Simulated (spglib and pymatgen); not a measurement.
## LiVSnO$_{4}$ in Imma

Space group Imma (No. 74); a = 6.050 Å, b = 6.279 Å, c = 8.905 Å, α = β = γ = 90.00°

```tsv
atom	site	symmetry	x	y	z
Li	4e	mm2	0.0000	0.7500	0.1273
V	4c	.2/m.	0.2500	0.2500	0.2500
Sn	4b	2/m..	0.0000	0.0000	0.5000
O	8i	.m.	0.2671	0.2500	0.0104
O	8h	m..	0.0000	0.0308	0.2641
```

All Li atoms are moved by 0.15 Å along [100], the rest is kept.

**Question.** What space group results, and how do the sites split?

**Answer.** Orthorhombic, point group mm2 (order 4, from 8), Pearson symbol oI28. Geometry alone; nothing is said of energy. Sites in one of the equivalent settings:

Space group Ima2 (No. 46); a = 6.2786 Å, b = 8.9052 Å, c = 6.0498 Å, α = β = γ = 90.00°

```
atom  site  symmetry       x       y       z
----  ----  --------  ------  ------  ------
Li      4b       m..  0.2500  0.3727  0.4752
V       4b       m..  0.2500  0.7500  0.2500
Sn      4a       ..2  0.0000  0.0000  0.5000
O       4b       m..  0.2500  0.5104  0.2329
O       4b       m..  0.7500  0.0104  0.2671
O       8c         1  0.0308  0.7359  0.0000
```

Coordinates from mp-850189 of the Materials Project (computed, not measured). By spglib and pymatgen, symprec 0.01 Å.
